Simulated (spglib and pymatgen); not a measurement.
```cif
data_H16B6Cr
_chemical_formula_sum 'Cr1 B6 H16'
_space_group_name_H-M_alt 'P-1'
_space_group_IT_number 2
_space_group_name_Hall '-P 1'
_cell_length_a 4.47519
_cell_length_b 5.88429
_cell_length_c 8.98925
_cell_angle_alpha 105.933
_cell_angle_beta 92.453
_cell_angle_gamma 111.621
loop_
_atom_site_label
_atom_site_type_symbol
_atom_site_symmetry_multiplicity
_atom_site_Wyckoff_symbol
_atom_site_fract_x
_atom_site_fract_y
_atom_site_fract_z
_atom_site_occupancy
Cr1 Cr 1 g 0.00000 0.50000 0.50000 1
B1 B 2 i 0.31250 0.61190 0.30470 1
B2 B 2 i 0.11090 0.33560 0.13230 1
B3 B 2 i 0.26600 0.30840 0.31290 1
H1 H 2 i 0.25610 0.30860 0.02400 1
H2 H 2 i 0.41040 0.23540 0.66870 1
H3 H 2 i 0.51860 0.28430 0.34190 1
H4 H 2 i 0.14190 0.71540 0.38290 1
H5 H 2 i 0.12640 0.12920 0.18560 1
H6 H 2 i 0.20190 0.60790 0.17140 1
H7 H 2 i 0.82030 0.26180 0.10250 1
H8 H 2 i 0.07340 0.21430 0.39920 1
```

Q: Do the factor-group analysis of the Γ-point phonons.

A: Point group -1, 23 atoms in the primitive cell, 69 modes. Γ = 33Ag + 36Au. Acoustic: 3Au. IR active: 33Au. Raman active: 33Ag. Silent: none. (Labels as in phonopy's character tables, standard setting.)

Q: State what symmetry allows for the dielectric, piezoelectric and elastic tensors.

A: 
| Property | Result |
|---|---|
| Point group | -1 |
| Centre of inversion | yes |
| Chiral (Sohncke) group | no |
| Spontaneous polarisation | forbidden |
| Dielectric tensor | 6 independent; non-zero ε11, ε22, ε33, ε23, ε13, ε12 |
| Piezoelectric tensor | all zero |
| Elastic tensor | 21 independent; non-zero C11, C12, C13, C14, C15, C16, C22, C23, C24, C25, C26, C33, C34, C35, C36, C44, C45, C46, C55, C56, C66 |

(Cartesian frame: a along x, b in the xy plane; Voigt indices.)

Structure: Materials Project mp-567148, relaxed with DFT. Analysis: spglib and pymatgen, 0.01 Å.
